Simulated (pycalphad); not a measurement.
CALPHAD calculation (pycalphad, COST 507 light-alloy database (1999)), 1 atm. These are 1990s assessments: newer ones move some temperatures and phases. Kinetics are ignored, which matters at the lower temperatures.

Q: How does the equilibrium phase assembly of Cu-62.9Cr (at.%) change on cooling from 2127 °C to 252 °C?

A: 
```csv
T (°C),phases above,phases below
1626.5,liquid,bcc + liquid
1072 ± 5,bcc + liquid,bcc + fcc
```
Changes were sought between steps of 75 K, so a narrower field can be missed.
